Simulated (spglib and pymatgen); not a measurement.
# Sm3GaC in Pm-3m

Space group Pm-3m (No. 221); a = b = c = 5.002 Å, α = β = γ = 90.00°

```json
[
 {"atom": "Sm", "site": "3c", "symmetry": "4/mm.m", "x": "0.0000", "y": "0.5000", "z": "0.5000"},
 {"atom": "Ga", "site": "1a", "symmetry": "m-3m", "x": "0.0000", "y": "0.0000", "z": "0.0000"},
 {"atom": "C", "site": "1b", "symmetry": "m-3m", "x": "0.5000", "y": "0.5000", "z": "0.5000"}
]
```

Problem. Generate every atomic position in the conventional cell.

Solution. 5 atoms, in fractional coordinates:

```json
[
 {"atom": "Sm", "x": "0.0000", "y": "0.5000", "z": "0.5000"},
 {"atom": "Sm", "x": "0.5000", "y": "0.0000", "z": "0.5000"},
 {"atom": "Sm", "x": "0.5000", "y": "0.5000", "z": "0.0000"},
 {"atom": "Ga", "x": "0.0000", "y": "0.0000", "z": "0.0000"},
 {"atom": "C", "x": "0.5000", "y": "0.5000", "z": "0.5000"}
]
```

Structure: Materials Project mp-10602, relaxed with DFT. (spglib and pymatgen; tolerance 0.01 Å.)
